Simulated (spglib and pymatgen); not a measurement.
Space group I4₁/amd, origin choice 1 (No. 141); a = 5.9600 Å, b = 5.9600 Å, c = 14.7731 Å, α = 90.00°, β = 90.00°, γ = 90.00°

```
atom  site  symmetry       x       y       z
----  ----  --------  ------  ------  ------
Cs      4a      -4m2  0.0000  0.0000  0.0000
Se      4b      -4m2  0.0000  0.0000  0.5000
O      16h       .m.  0.2678  0.0000  0.1863
```

In the conventional cell, repeated periodically, the Se atom at (0.0000, 0.0000, 0.5000) of the first cell is removed; no atom relaxes.

Problem. Which space group has the crystal after this change?

Solution. Tetragonal, point group -42m (order 8, from 16), Pearson symbol tP23. (No energy is implied.) Sites in one of the equivalent settings:

Space group P-4m2 (No. 115); a = b = 5.9600 Å, c = 14.7731 Å, α = β = γ = 90.00°

| atom | site | symmetry | x | y | z |
|---|---|---|---|---|---|
| Cs | 2g | 2mm. | 0.0000 | 0.5000 | 0.2500 |
| Cs | 1a | -4m2 | 0.0000 | 0.0000 | 0.0000 |
| Se | 2g | 2mm. | 0.5000 | 0.0000 | 0.2500 |
| Se | 1b | -4m2 | 0.5000 | 0.5000 | 0.0000 |
| O | 4k | .m. | 0.5000 | 0.2322 | 0.3137 |
| O | 4k | .m. | 0.2678 | 0.5000 | 0.0637 |
| O | 4j | .m. | 0.0000 | 0.2322 | 0.4363 |
| O | 4j | .m. | 0.2678 | 0.0000 | 0.1863 |
| Cs | 1c | -4m2 | 0.5000 | 0.5000 | 0.5000 |

Structure: Materials Project mp-1102197, relaxed with DFT. Worked out with spglib and pymatgen to 0.01 Å.
